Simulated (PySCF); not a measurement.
Gas-phase reaction: 2 SiSe + 3 O₂ → 2 SeO₂ + 2 SiO

Method: PySCF energies (xtb for GFN2) plus ideal-gas RRHO corrections (1 bar). † marks an energy on the PBE0/def2-TZVP geometry and frequencies; other levels use their own. MP2 freezes the core. Open shells (unrestricted): O₂ (multiplicity 3); the rest are closed-shell singlets. GFN2 has no spin-polarisation term. B3LYP is the form with VWN-RPA correlation. Se: all electrons, no relativistic terms. MP2 isn't extrapolated to the basis-set limit.

| level | ΔH°(298 K), kJ |
|---|---|
| B3LYP/def2-TZVP† | (withheld) |
| GFN2-xTB | -1521 |
| MP2/def2-TZVPP† | -818 |
| PBE/def2-TZVP† | (withheld) |
| PBE0/def2-QZVP† | (withheld) |
| PBE0/def2-TZVP | -552 |
| LDA/def2-TZVP† | -742 |

Question: What belongs in the gaps?

Answer: 
- B3LYP/def2-TZVP†, ΔH°(298 K), kJ: -616
- PBE/def2-TZVP†, ΔH°(298 K), kJ: -646
- PBE0/def2-QZVP†, ΔH°(298 K), kJ: -580
